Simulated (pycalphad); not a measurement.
CALPHAD calculation (pycalphad, COST 507 light-alloy database (1999)), 1 atm. These are 1990s assessments: newer ones move some temperatures and phases. Amounts are mole fractions of atoms. Kinetics are ignored, which matters at the lower temperatures.

Question: Give the equilibrium state of Ti-58.45Ta (wt.%) at 627 °C.

Answer: 
```
T = 900.00 K, P = 101325 Pa, N = 1 mol of atoms
G = -41911 J/mol, H = 21494 J/mol, S = 70.45 J/(mol K)  (SER reference)
chemical potentials (J/mol): Ti -38661, Ta -50644
phase             fraction      x(Ti)      x(Ta)
BCC_A2              0.6810     0.6179     0.3821
HCP_A3              0.3190     0.9656     0.0344
```

Question: Give the equilibrium state of Ti-58.45Ta (wt.%) at 1977 °C.

Answer: 
```
T = 2250.00 K, P = 101325 Pa, N = 1 mol of atoms
G = -161868 J/mol, H = 86205 J/mol, S = 110.25 J/(mol K)  (SER reference)
chemical potentials (J/mol): Ti -156481, Ta -176345
phase             fraction      x(Ti)      x(Ta)
LIQUID              0.9901     0.7302     0.2698
BCC_A2              0.0099     0.5917     0.4083
```

BCC_A2 is bcc; HCP_A3 is hcp.
